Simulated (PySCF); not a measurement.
Gas-phase reaction: 2 BO + 3 HOF → BF(OH)2 + HBO2 + F2O

Energies from PySCF, thermal terms from the rigid-rotor harmonic-oscillator model, ideal gas at 1 bar. † marks an energy on the PBE0/def2-TZVP geometry and frequencies; other levels use their own. Open shells (unrestricted): BO (multiplicity 2); the rest are closed-shell singlets. BF(OH)2: computed as isolated molecules; such fragments, hydroxides, amides, oligomers or adducts are transient or little studied in the gas.

LDA/def2-TZVP† gives ΔH°(298 K) = -1450 kJ.

Problem. What do PBE0/def2-TZVP, M06-2X/def2-TZVP†, BLYP/def2-TZVP† give?

Solution. PBE0/def2-TZVP: -1346 kJ; M06-2X/def2-TZVP†: -1362 kJ; BLYP/def2-TZVP†: -1277 kJ. For scale, ΔH°(298 K) is -1450 kJ at this level, -1364 kJ at ωB97M-V/def2-TZVP†, and runs from -1450 to -1170 kJ over the 20 levels computed.
